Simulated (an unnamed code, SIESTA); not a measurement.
**Y3GaC (P1, 5 atoms in the cell) computed with different codes at matched settings**

Self-consistent single point.

```
CELL_PARAMETERS angstrom
      4.85429     0.00000     0.00000
      0.00000     4.85429     0.00000
      0.00000     0.00000     4.85429
ATOMIC_POSITIONS crystal
  Y  0.50274 0.00490 0.49790
  Y  0.98793 0.48695 0.48296
  Y  0.49018 0.51119 0.99432
  Ga 0.00719 0.98888 0.01036
  C  0.51197 0.50809 0.51446
```

Shared settings, as the unnamed code writes them: kpoints.mp_grid.grid = 7 7 7; scf.occupations.method = fermi_dirac; scf.occupations.width = 0.1 eV. Potentials and cutoffs stand in the table.

```csv
code,model,pressure (GPa),largest force (eV/Å),cutoff
unnamed code,"PBEsol, PAW files made with PBE",-2.19,0.792,420 eV
SIESTA,"GGA PBEsol, numerical atomic orbitals DZP, PseudoDojo PBEsol standard norm-conserving potentials (rewritten from UPF to PSML)",-1.43,0.861,grid 350 Ry
```

Size of the force on each atom (eV/Å): Sizes of forces hide their directions.

| code | Y1 | Y2 | Y3 | Ga4 | C5 |
|---|---|---|---|---|---|
| unnamed code | 0.289 | 0.792 | 0.195 | 0.162 | 0.697 |
| SIESTA | 0.277 | 0.861 | 0.255 | 0.154 | 0.788 |

The spread over the programs that give each value: pressure within 0.76 GPa; largest force within 0.069 eV/Å.

SIESTA uses small atom-centred bases, whose incompleteness enters pressures, forces and empty levels differently from a plane-wave cutoff. The unnamed code's pressure is given at a fixed set of plane waves, as the other plane-wave codes print theirs; with its correction for the finite basis it is -2.16 GPa.

On the base mesh (4 4 4) the same programs gave: the unnamed code pressure -2.19 GPa; SIESTA pressure -1.41 GPa.

The starting cell comes from a database of computed structures (which also holds hypothetical and non-ambient phases and stackings), without a prior relaxation at this level. Its atoms were displaced at random from the sites of space group no. 221.

Left out of this page: CP2K (unsound by tests on forces, stress, charge or solver warnings).

Keys are those of the unnamed code.
